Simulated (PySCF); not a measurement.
Exercise with solution: oscillator strength and radiative lifetime

CH₆GeO, SMILES [CH3][GeH2][OH].

The structure is a stationary point at B3LYP-D3(BJ)/def2-SVP. The values are those of a single conformer.

TDA-CAM-B3LYP/def2-SVPD (PySCF) puts the first singlet state with f over 0.02 at 7.87 eV (vertical), with the transition dipole (-0.421, -0.178, -0.200) in atomic units.

Task: Find the oscillator strength, the wavelength and the radiative lifetime that this transition would have in vacuum if emission retraced absorption.

Result: 
|μ|² = 0.2489 au, so |μ| = 1.27 D. ΔE = 7.87/27.211 = 0.2892 hartree. f = (2/3) ΔE |μ|² = 0.048 (the program prints 0.048).
λ = 1239.84/7.87 = 158 nm; ν = 63476 cm⁻¹.
Einstein's coefficient A = 0.6670 ν² f s⁻¹ (ν in cm⁻¹) = 1.3e8 s⁻¹, so τ = 1/A = 7.8 ns. This state is S3; the lower singlets have f = 0.018, 0.004. The figure is the radiative limit of this one transition; relaxation, internal conversion, crossing to triplets and a medium change what is measured.
